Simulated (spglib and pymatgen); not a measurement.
Space group Fm-3m (No. 225); a = 6.163 Å, b = 6.163 Å, c = 6.163 Å, α = 90.00°, β = 90.00°, γ = 90.00°

| atom | site | symmetry | x | y | z |
|---|---|---|---|---|---|
| Li | 8c | -43m | 0.2500 | 0.2500 | 0.2500 |
| Li | 4b | m-3m | 0.5000 | 0.5000 | 0.5000 |
| Ge | 4a | m-3m | 0.0000 | 0.0000 | 0.0000 |

In the conventional cell, repeated periodically, the Li atom at (0.2500, 0.2500, 0.2500) of the first cell is removed; no atom relaxes.

Problem. What space group results, and how do the sites split?

Solution. Cubic, point group -43m (order 24, from 48), Pearson symbol cP15. Sites in one of the equivalent settings:

Space group P-43m (No. 215); a = 6.1626 Å, b = 6.1626 Å, c = 6.1626 Å, α = 90.00°, β = 90.00°, γ = 90.00°

```json
[
 {"atom": "Li", "site": "3c", "symmetry": "-42.m", "x": "0.0000", "y": "0.5000", "z": "0.5000"},
 {"atom": "Li", "site": "3d", "symmetry": "-42.m", "x": "0.0000", "y": "0.0000", "z": "0.5000"},
 {"atom": "Li", "site": "4e", "symmetry": ".3m", "x": "0.2500", "y": "0.2500", "z": "0.2500"},
 {"atom": "Ge", "site": "4e", "symmetry": ".3m", "x": "0.7500", "y": "0.7500", "z": "0.7500"},
 {"atom": "Li", "site": "1b", "symmetry": "-43m", "x": "0.5000", "y": "0.5000", "z": "0.5000"}
]
```

Structure: Materials Project mp-867342, relaxed with DFT. (spglib and pymatgen; tolerance 0.01 Å.)
